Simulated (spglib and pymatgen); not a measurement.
An unreduced description of a crystal follows.

```cif
data_Ba2CdO6Os
_chemical_formula_sum 'Ba2 Cd1 O6 Os1'
_space_group_name_H-M_alt 'P 1'
_space_group_IT_number 1
_cell_length_a 10.34378
_cell_length_b 10.34378
_cell_length_c 5.97198
_cell_angle_alpha 150.000
_cell_angle_beta 30.000
_cell_angle_gamma 146.443
loop_
_space_group_symop_operation_xyz
  'x, y, z'
loop_
_atom_site_label
_atom_site_type_symbol
_atom_site_fract_x
_atom_site_fract_y
_atom_site_fract_z
_atom_site_occupancy
Ba1 Ba 0.46591 0.63719 0.29810 1
Ba2 Ba 0.96591 0.13719 0.79810 1
Cd1 Cd 0.21591 0.88719 0.54810 1
O1 O 0.48557 0.15685 0.81776 1
O2 O 0.94625 0.61753 0.27844 1
O3 O 0.94625 0.15685 0.35708 1
O4 O 0.48557 0.61753 0.73912 1
O5 O 0.94625 0.61753 0.81776 1
O6 O 0.48557 0.15685 0.27844 1
Os1 Os 0.71591 0.38719 0.04810 1
```

What is the symmetry of this crystal? Give space group, standard cell and sites.

Cubic, point group m-3m, Pearson symbol cF40; the primitive cell holds 10 atoms. Sites, in one of the equivalent choices of origin:

Space group Fm-3m (No. 225); a = b = c = 8.446 Å, α = β = γ = 90.00°

```json
[
 {"atom": "Ba", "site": "8c", "symmetry": "-43m", "x": "0.2500", "y": "0.2500", "z": "0.2500"},
 {"atom": "Cd", "site": "4b", "symmetry": "m-3m", "x": "0.5000", "y": "0.5000", "z": "0.5000"},
 {"atom": "Os", "site": "4a", "symmetry": "m-3m", "x": "0.0000", "y": "0.0000", "z": "0.0000"},
 {"atom": "O", "site": "24e", "symmetry": "4m.m", "x": "0.0000", "y": "0.0000", "z": "0.2303"}
]
```

Coordinates from mp-1206134 of the Materials Project (computed, not measured). By spglib and pymatgen, symprec 0.01 Å.
